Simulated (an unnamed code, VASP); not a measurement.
# Cross-check of C (Diamond) between VASP and the unnamed code, part 2 of 2

Wanted: the spread between two codes on one cell, functional and k mesh.

VASP 6.6.1 and the unnamed code.

So far, pressure (GPa): step 4 (differences) -13.1.

## Step 6: VASP: band structure, r2SCAN

Level of this step: r2SCAN; plane waves and PAW (C) (VASP).

Levels along a path test the potential and the projectors away from the mesh points.

File INCAR:

```
SYSTEM = C
PREC = Accurate
ENCUT = 520
EDIFF = 1E-06
NELM = 100
ISMEAR = 0
SIGMA = 0.02
LREAL = .FALSE.
ALGO = Normal
METAGGA = R2SCAN
LASPH = .TRUE.
NBANDS = 16
LORBIT = 11
LWAVE = .FALSE.
LCHARG = .FALSE.
KPAR = 4
```

File POSCAR:

```
C
1.0
    0.0000000000      1.7833700000      1.7833700000
    1.7833700000      0.0000000000      1.7833700000
    1.7833700000      1.7833700000      0.0000000000
C
2
Direct
    0.0000000000      0.0000000000      0.0000000000
    0.2500000000      0.2500000000      0.2500000000
```

File KPOINTS:

```
Automatic mesh
0
Gamma
7 7 7
0 0 0
```

File KPOINTS_OPT:

```
Line mode
16
Line-mode
Reciprocal
  0.00000000   0.00000000   0.00000000 GAMMA
  0.50000000   0.00000000   0.50000000 X

  0.50000000   0.00000000   0.50000000 X
  0.50000000   0.25000000   0.75000000 W

  0.50000000   0.25000000   0.75000000 W
  0.37500000   0.37500000   0.75000000 K

  0.37500000   0.37500000   0.75000000 K
  0.00000000   0.00000000   0.00000000 GAMMA

  0.00000000   0.00000000   0.00000000 GAMMA
  0.50000000   0.50000000   0.50000000 L

  0.50000000   0.50000000   0.50000000 L
  0.62500000   0.25000000   0.62500000 U

  0.62500000   0.25000000   0.62500000 U
  0.50000000   0.25000000   0.75000000 W

  0.50000000   0.25000000   0.75000000 W
  0.50000000   0.50000000   0.50000000 L

  0.50000000   0.50000000   0.50000000 L
  0.37500000   0.37500000   0.75000000 K

  0.62500000   0.25000000   0.62500000 U
  0.50000000   0.00000000   0.50000000 X
```

The projector-augmented-wave data sets are C (PBE family, release 64).

The run is started by

```bash
mpirun -np 4 vasp_std
```

Numbers of over 12 decimals in the logs are rounded to 6 here.

Log:

```text
[banner, memory and clock lines left out]
running    4 mpi-ranks, on    1 nodes
[...]
[... a notice as in an earlier step ...]

 LDA part: xc-table for (None), standard interpolation
 POSCAR, INCAR and KPOINTS ok, starting setup
[...]
entering main loop
       N       E                     dE             d eps       ncg     rms          rms(c)
DAV:   1     0.117525478419E+01    0.11753E+01   -0.45971E+03   640   0.511E+02
DAV:   2    -0.216207336421E+02   -0.22796E+02   -0.22064E+02   864   0.115E+02
DAV:   3    -0.219427657423E+02   -0.32203E+00   -0.32192E+00   720   0.102E+01
DAV:   4    -0.219429984181E+02   -0.23268E-03   -0.23267E-03   848   0.345E-01
[...]
DAV:   8    -0.196539544587E+02   -0.10850E-02   -0.61545E-03   744   0.504E-01    0.405E-01
DAV:   9    -0.196543441699E+02   -0.38971E-03   -0.16889E-04   704   0.103E-01    0.203E-02
DAV:  10    -0.196543446495E+02   -0.47969E-06   -0.17246E-06   832   0.889E-03
   1 F= -.19654345E+02 E0= -.19654345E+02  d E =-.183668-111
 Start KPOINTS_OPT (optional k-point list driver)
k-point batch [1-20\160]
       N       E                     dE             ncg
DAV:   1     0.635205687093E+03   -0.52366E+04      640
DAV:   2     0.186470805120E+03   -0.44873E+03      856
DAV:   3     0.180031732450E+03   -0.64391E+01      704
DAV:   4     0.180027833957E+03   -0.38985E-02      824
DAV:   5     0.180027831061E+03   -0.28961E-05      728
DAV:   6     0.180027831058E+03   -0.23176E-08      656
[...]
k-point batch [141-160\160]
       N       E                     dE             ncg
DAV:   1     0.375659466981E+03   -0.93333E+04      648
DAV:   2    -0.904859360508E+02   -0.46615E+03      856
DAV:   3    -0.962439491545E+02   -0.57580E+01      792
DAV:   4    -0.962474154096E+02   -0.34663E-02      808
DAV:   5    -0.962474177701E+02   -0.23605E-05      792
DAV:   6    -0.962474177720E+02   -0.19451E-08      656
```

From OUTCAR (step 6):

```text
  Total       -0.0906303     -0.0906303     -0.0906303      0.0000000      0.0000000      0.0000000
  in kB      -12.8005858    -12.8005858    -12.8005858      0.0000000      0.0000000      0.0000000
  external PRESSURE =     -12.8005858 kB  Pullay stress =       0.0000000 kB

 POSITION                                       TOTAL-FORCE (eV/Angst)
 -----------------------------------------------------------------------------------
      0.00000      0.00000      0.00000        -0.000000      0.000000     -0.000000
      0.89168      0.89168      0.89168         0.000000     -0.000000      0.000000
 -----------------------------------------------------------------------------------
    total drift:                                0.000000      0.000000      0.000000

  FREE ENERGIE OF THE ION-ELECTRON SYSTEM (eV)
  ---------------------------------------------------
  free  energy   TOTEN  =       -19.6543446495 eV

  energy  without entropy=      -19.6543446495  energy(sigma->0) =      -19.65434465

[... 2 parts as in an earlier step ...]

[... 1 further part left out ...]
[key lines of the parts left out:]
E-fermi :  10.0285
```

The run ends at a pressure of -1.28 GPa.

## Step 7: unnamed code: band structure, r2SCAN

The same cell, functional, mesh and smearing now go to the unnamed code, which takes its cutoff from its data sets.

File input.yaml:

```yaml
crystal:
  lattice:
    - [0.0, 1.78337, 1.78337]
    - [1.78337, 0.0, 1.78337]
    - [1.78337, 1.78337, 0.0]
  atoms:
    - { symbol: C, position: [0.0, 0.0, 0.0] }
    - { symbol: C, position: [0.25, 0.25, 0.25] }
hamiltonian:
  xc: r2scan
  pseudopotentials: { kind: paw }
kpoints:
  mp_grid: { grid: [7, 7, 7] }
  band_path:
    path:
      - [0.0, 0.0, 0.0]
      - [0.16667, 0.0, 0.16667]
      - [0.33333, 0.0, 0.33333]
      - [0.36667, 0.0, 0.36667]
      - [0.5, 0.0, 0.5]
      - [0.5, 0.08333, 0.58333]
      - [0.5, 0.18333, 0.68333]
      - [0.5, 0.25, 0.75]
      - [0.45, 0.3, 0.75]
      - [0.40833, 0.34167, 0.75]
      - [0.35, 0.35, 0.7]
      - [0.225, 0.225, 0.45]
      - [0.075, 0.075, 0.15]
      - [0.03333, 0.03333, 0.03333]
      - [0.23333, 0.23333, 0.23333]
      - [0.4, 0.4, 0.4]
      - [0.51667, 0.46667, 0.51667]
      - [0.55833, 0.38333, 0.55833]
      - [0.60833, 0.28333, 0.60833]
      - [0.60833, 0.25, 0.64167]
      - [0.55833, 0.25, 0.69167]
      - [0.51667, 0.25, 0.73333]
      - [0.5, 0.3, 0.7]
      - [0.5, 0.38333, 0.61667]
      - [0.5, 0.48333, 0.51667]
      - [0.475, 0.475, 0.55]
      - [0.425, 0.425, 0.65]
      - [0.38333, 0.38333, 0.73333]
      - [0.59167, 0.18333, 0.59167]
      - [0.55, 0.1, 0.55]
      - [0.5, 0.0, 0.5]
    npoints: 1
scf:
  occupations: { method: gaussian, width: 0.02 }
  n_extra_bands: 7
output:
  forces: true
  stress: true
  eigenvalues: true
```

The run is started by

```bash
dft run input.yaml --threads 2 --pin off --max-ram 4608MiB --backend cpu --events-out ev --progress --plain --runs-dir out
```

Log:

```text
[...]
Crystal: 2 atoms, lattice volume = 11.344 Å³
Basis set: ecut = 500 eV, 283 PW (Γ), exchange–correlation on 80×80×80 points (64 copies of the dense FFT grid, shifted against one another)
Bands: 11, of which v1, the nominal top of the filled ones, is band 4 counted from 1 (3 counted from 0)
Symmetry: 48 space group operations
[...]
k-points: 20 of 343
[...]
--- Band table (eV; the first three rows and the last of 20) ---
  k-point 0: bands = [-9.3836, 13.2895, 13.2895, 13.2895, 19.1694, 19.1694, 19.1694, 27.0629, ... 3 higher]
  k-point 1: bands = [-8.7949, 10.1180, 12.4306, 12.4306, 20.3011, 20.3011, 20.7606, 27.6630, ... 3 higher]
  k-point 2: bands = [-7.0565, 5.0251, 11.1517, 11.1517, 21.7789, 21.7789, 21.9805, 29.0555, ... 3 higher]
  k-point 19: bands = [-0.6099, 1.1905, 3.7430, 6.3644, 21.8965, 25.7540, 26.7426, 27.6461, ... 3 higher]
[key lines of the parts left out:]
SCF converged after 6 iterations
Free energy (F): -503.108151 eV
Fermi energy:    15.536480 eV
P = ⅓ Tr σ = -2.4032 GPa (-24.032 kbar)
```

It took 0.67 s on 2 threads of Arm Neoverse V1, shared host; peak memory 0.27 GiB; 1.1 s of CPU time.

Between step 4 and this run (r2SCAN and cutoff 500 eV) the value for the pressure moves from -13.1 GPa to -2.40 GPa.

## Step 8: Side by side

What differs besides the data sets and the points named for the pairs above, as far as they apply: VASP keeps PBE cores, the unnamed code makes them for the functional; the cutoff is 500 eV in the unnamed code and 520 eV in VASP. Total energies have different zeros and are not compared.

Both answers:

| quantity | unnamed code | VASP | difference |
| --- | --- | --- | --- |
| pressure (GPa) | -2.40 | -1.28 | -1.12 |
| gap over the path points (eV) | 4.349 | 4.320 | +0.029 |

Levels at points of the path, from each program's valence-band top (eV; 3 filled, then empty):

| k (reciprocal lattice) | unnamed code | VASP |
| --- | --- | --- |
| 0.000 0.000 0.000 | 0.00 0.00 0.00 5.88 5.88 5.88 | 0.00 0.00 0.00 5.83 5.83 5.83 |
| 0.167 0.000 0.167 | -2.72 -2.72 -2.43 5.18 9.54 9.54 | -2.73 -2.73 -2.44 5.14 9.51 9.51 |
| 0.333 0.000 0.333 | -7.70 -5.61 -5.61 4.37 8.14 14.91 | -7.71 -5.62 -5.62 4.34 8.13 14.89 |
| 0.367 0.000 0.367 | -8.89 -5.98 -5.98 4.35 7.28 15.86 | -8.90 -5.99 -5.99 4.32 7.26 15.83 |
| 0.500 0.000 0.500 | -13.57 -6.65 -6.65 5.02 5.02 17.91 | -13.59 -6.66 -6.66 5.00 5.00 17.88 |
| 0.500 0.083 0.583 | -13.41 -7.17 -7.17 6.08 6.08 17.32 | -13.43 -7.19 -7.19 6.05 6.05 17.29 |
| 0.500 0.183 0.683 | -12.96 -8.36 -8.36 9.28 9.28 14.80 | -12.97 -8.37 -8.37 9.27 9.27 14.79 |
| 0.500 0.250 0.750 | -12.80 -8.70 -8.70 11.27 11.27 12.92 | -12.81 -8.72 -8.72 11.26 11.26 12.91 |
| 0.450 0.300 0.750 | -12.43 -9.34 -7.34 8.58 11.46 13.87 | -12.44 -9.36 -7.36 8.56 11.45 13.85 |
| 0.408 0.342 0.750 | -12.46 -9.65 -6.08 6.57 11.36 14.89 | -12.47 -9.67 -6.09 6.55 11.35 14.86 |

Among the levels compared (up to four filled and three empty ones at each point), filled levels agree within 19 meV and empty ones within 45 meV. The unnamed code's pressure holds a Pulay correction of 0.08 GPa; VASP's holds none.

## Step 9: Looking for the cause

The difference is large enough to ask for its cause, so further runs change the set-up of one program at a time, as the table lists.

| run | difference in pressure (GPa) |
| --- | --- |
| as above | -1.1 |
| cores kept as stored, as VASP does | -1.4 |
| unnamed code's larger PAW set (cutoff 800 eV) | -1.3 |
| norm-conserving potentials (cutoff 1200 eV) | -1.3 |

Wall times of the further runs, in the table's order: the unnamed code 0.62 s, the unnamed code 1.1 s and the unnamed code 1.5 s, on 2 threads of Arm Neoverse V1, shared host.

## Step 10: unnamed code: dielectric response, PBE

The response to a field tests empty states and converges slowly with the mesh.

File input.yaml:

```yaml
crystal:
  lattice:
    - [0.0, 1.78337, 1.78337]
    - [1.78337, 0.0, 1.78337]
    - [1.78337, 1.78337, 0.0]
  atoms:
    - { symbol: C, position: [0.0, 0.0, 0.0] }
    - { symbol: C, position: [0.25, 0.25, 0.25] }
hamiltonian:
  xc: pbe
  pseudopotentials: { kind: paw }
kpoints:
  mp_grid: { grid: [12, 12, 12] }
scf:
  occupations: { method: fixed }
dielectric:
  method: response
```

Log:

```text
[...]
Crystal: 2 atoms, lattice volume = 11.344 Å³
Basis set: ecut = 420 eV, 229 PW (Γ), exchange–correlation on 40×40×40 points (8 copies of the dense FFT grid, shifted against one another)
Bands: 8, of which v1, the nominal top of the filled ones, is band 4 counted from 1 (3 counted from 0)
Symmetry: 48 space group operations
k-points: 163 of 1728 (irreducible under 8 space group operations, time reversal used)
[...]
site 0:
         0.00000   -0.00000    0.00000
        -0.00000    0.00000    0.00000
         0.00000    0.00000    0.00000
    site 1:
        -0.00000    0.00000   -0.00000
         0.00000   -0.00000    0.00000
        -0.00000   -0.00000   -0.00000
  Z* charge neutrality: 6.761e-4 e pre-enforcement
  solved inside a basis spanned on kpoints, on 12×12×12 k-points, its susceptibility summed on 16×16×16: ε∞ is read to err by 1.6e-2, Z* by 4.5e-3 e (field_mesh: kpoints solves on kpoints)
[key lines of the parts left out:]
SCF converged after 6 iterations
Free energy (F): -501.615583 eV
Fermi energy:    13.316471 eV
```

Elapsed: 12 s, on 2 threads; peak memory 0.39 GiB; 23 s of CPU time.

## Step 11: VASP: dielectric response, PBE

The same cell, functional and mesh now go to VASP, with its own data sets and cutoff.

File INCAR:

```
SYSTEM = C
PREC = Accurate
ENCUT = 520
EDIFF = 1E-08
NELM = 100
ISMEAR = 0
SIGMA = 0.01
LREAL = .FALSE.
ALGO = Normal
GGA = PE
NBANDS = 10
LORBIT = 11
LWAVE = .FALSE.
LCHARG = .FALSE.
KPAR = 4
LEPSILON = .TRUE.
```

POSCAR is that of step 6.

File KPOINTS:

```
Automatic mesh
0
Gamma
12 12 12
0 0 0
```

The run is started by

```bash
mpirun -np 4 vasp_std
```

Log:

```text
[banner, memory and clock lines left out]
running    4 mpi-ranks, on    1 nodes
[...]
LDA part: xc-table for (Slater+PW92), standard interpolation
 POSCAR, INCAR and KPOINTS ok, starting setup
[...]
entering main loop
       N       E                     dE             d eps       ncg     rms          rms(c)
DAV:   1     0.876772820688E+00    0.87677E+00   -0.49844E+03  1514   0.798E+02
DAV:   2    -0.184345866206E+02   -0.19311E+02   -0.18021E+02  1924   0.122E+02
DAV:   3    -0.188231333218E+02   -0.38855E+00   -0.38751E+00  1720   0.142E+01
DAV:   4    -0.188240967137E+02   -0.96339E-03   -0.96336E-03  1568   0.747E-01
[...]
DAV:  11    -0.181852442686E+02   -0.45061E-07   -0.20720E-07  1852   0.446E-03    0.654E-04
DAV:  12    -0.181852442282E+02    0.40394E-07   -0.19681E-08  1526   0.151E-03    0.203E-04
DAV:  13    -0.181852442243E+02    0.39061E-08   -0.51801E-10   816   0.205E-04
   1 F= -.18185244E+02 E0= -.18185244E+02  d E =-.424762E-29
 Linear response reoptimize wavefunctions to high precision
[...]
change of polarisation eV/A/(eV/A) component  2 :     0.081     0.302    -0.002
 dielectric tensor                  component  2 :     1.289     5.824    -0.033
 Linear response to external field, progress :
  Direction:   3
       N       E                     dE             d eps       ncg     rms          rms(c)
RMM:   1    -0.151798599282E+00   -0.15180E+00   -0.55496E-01  7118   0.210E+00
RMM:   2    -0.155371924901E+00   -0.35733E-02   -0.87039E-04  5170   0.242E-01    0.710E-01
RMM:   3    -0.154221542003E+00    0.11504E-02   -0.65055E-04  5190   0.201E-01    0.419E-01
RMM:   4    -0.161397089646E+00   -0.71755E-02   -0.10145E-03  5168   0.260E-01    0.356E-02
RMM:   5    -0.162032708666E+00   -0.63562E-03   -0.14720E-05  5233   0.305E-02    0.402E-03
RMM:   6    -0.162063837145E+00   -0.31128E-04   -0.15587E-07  5441   0.351E-03    0.214E-03
RMM:   7    -0.162085546247E+00   -0.21709E-04   -0.13907E-07  5292   0.343E-03    0.147E-04
RMM:   8    -0.162085703037E+00   -0.15679E-06   -0.20665E-08  4893   0.177E-04    0.414E-05
RMM:   9    -0.162085694015E+00    0.90219E-08   -0.21438E-08  4363   0.152E-04    0.170E-06
 change of polarisation eV/A/(eV/A) component  3 :     0.013     0.062     0.302
 dielectric tensor                  component  3 :     0.205     0.997     5.824
 Born effective charges drift removed
```

OUTCAR, selected parts (step 11):

```text
  Total        0.1740836      0.1740836      0.1740836     -0.0000000     -0.0000000     -0.0000000
  in kB       24.5874840     24.5874840     24.5874840     -0.0000000     -0.0000000     -0.0000000
  external PRESSURE =      24.5874840 kB  Pullay stress =       0.0000000 kB

 MACROSCOPIC STATIC DIELECTRIC TENSOR (including local field effects in DFT)
 ------------------------------------------------------
           5.823628    -0.000000     0.000000
          -0.000000     5.823628     0.000000
           0.000000    -0.000000     5.823628
 ------------------------------------------------------

[... 2 parts as in an earlier step ...]

[... 1 further part left out ...]
```

Energies printed during the response cycles are not total energies of the cell. At this level the cell is under a pressure of 2.5 GPa, so at these settings it is away from equilibrium.

## Step 12: Comparison

What differs besides the data sets and the points named for the pairs above, as far as they apply: VASP's response is taken on the typed mesh, the unnamed code refines its own for the field response alone; VASP leaves aspherical gradient terms in its spheres out (LASPH is not set), the unnamed code keeps them. Total energies have different zeros and are not compared.

Compared:

| quantity | unnamed code | VASP | difference |
| --- | --- | --- | --- |
| ε∞ xx | 5.84 | 5.82 | +0.35 % |
| ε∞ yy | 5.84 | 5.82 | +0.35 % |
| ε∞ zz | 5.84 | 5.82 | +0.35 % |
| Born charge of C1 (mean of the diagonal) (e) | 0.00 | 0.00 | 0.00 |

## Step 13: Summary of results

```yaml
difference_in_pressure_band_structure_lda: -2.4 GPa
difference_in_pressure_band_structure_r2scan: -1.1 GPa
difference_in_eps_infinity_xx_dielectric_response_pbe: 0.35 %
```

**Reading.** The difference in pressure is -2.4 GPa (band structure, LDA), beyond the 1 GPa picked in this series as the mark of a large difference. For band structure, LDA: with norm-conserving potentials (cutoff 1116 eV) the difference in pressure shrinks in size, from -2.4 to -0.20 GPa. For band structure, r2SCAN: no further run halves the difference in pressure; only the unnamed code's side was varied, and the unnamed code's runs with other potentials lie closer to each other than to VASP, which for this quantity points to VASP's side; this was not tested here. 1 further run on this material is not shown. Differences of this kind measure data sets and numerical settings, not the functional's error against experiment.

[Lines on the potential files, build, host, timing and source positions are cut from VASP's logs without a mark.]

[Logs are printed without paths, hosts, clocks, repeated set-up lines and the standing remarks that a program may print on its own settings, such as how far it seeks lower states.]

[Hosts, paths, dates, database ids (printed as entryN), source tags and the programs' standing remarks are cut or masked in the printed files.]
